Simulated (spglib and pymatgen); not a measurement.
**Cs2Na2IrO4 in C2/m**

Space group C2/m (No. 12); a = 12.089 Å, b = 6.031 Å, c = 9.765 Å, α = 90.00°, β = 103.98°, γ = 90.00°

```csv
atom,site,symmetry,x,y,z
Cs,4i,m,0.3331,0.0000,0.1362
Cs,4i,m,0.1702,0.5000,0.2415
Na,4i,m,0.0261,0.0000,0.6596
Na,4i,m,0.2166,0.0000,0.4258
Ir,2a,2/m,0.0000,0.0000,0.0000
Ir,2d,2/m,0.0000,0.5000,0.5000
O,8j,1,0.1167,0.2726,0.5305
O,4i,m,0.3751,0.5000,0.0927
O,4i,m,0.1048,0.0000,0.1859
```

Problem. Generate every atomic position in the conventional cell.

Solution. 36 atoms, in fractional coordinates:

```
atom       x       y       z
----  ------  ------  ------
Cs    0.1669  0.5000  0.8638
Cs    0.3331  0.0000  0.1362
Cs    0.6669  0.0000  0.8638
Cs    0.8331  0.5000  0.1362
Cs    0.1702  0.5000  0.2415
Cs    0.3298  0.0000  0.7585
Cs    0.6702  0.0000  0.2415
Cs    0.8298  0.5000  0.7585
Na    0.0261  0.0000  0.6596
Na    0.4739  0.5000  0.3404
Na    0.5261  0.5000  0.6596
Na    0.9739  0.0000  0.3404
Na    0.2166  0.0000  0.4258
Na    0.2834  0.5000  0.5742
Na    0.7166  0.5000  0.4258
Na    0.7834  0.0000  0.5742
Ir    0.0000  0.0000  0.0000
Ir    0.5000  0.5000  0.0000
Ir    0.0000  0.5000  0.5000
Ir    0.5000  0.0000  0.5000
O     0.1167  0.2726  0.5305
O     0.1167  0.7274  0.5305
O     0.3833  0.2274  0.4695
O     0.3833  0.7726  0.4695
O     0.6167  0.2274  0.5305
O     0.6167  0.7726  0.5305
O     0.8833  0.2726  0.4695
O     0.8833  0.7274  0.4695
O     0.1250  0.0000  0.9073
O     0.3750  0.5000  0.0927
O     0.6250  0.5000  0.9073
O     0.8750  0.0000  0.0927
O     0.1048  0.0000  0.1859
O     0.3952  0.5000  0.8141
O     0.6048  0.5000  0.1859
O     0.8952  0.0000  0.8141
```

Coordinates from mp-616507 of the Materials Project (computed, not measured). (spglib and pymatgen; tolerance 0.01 Å.)
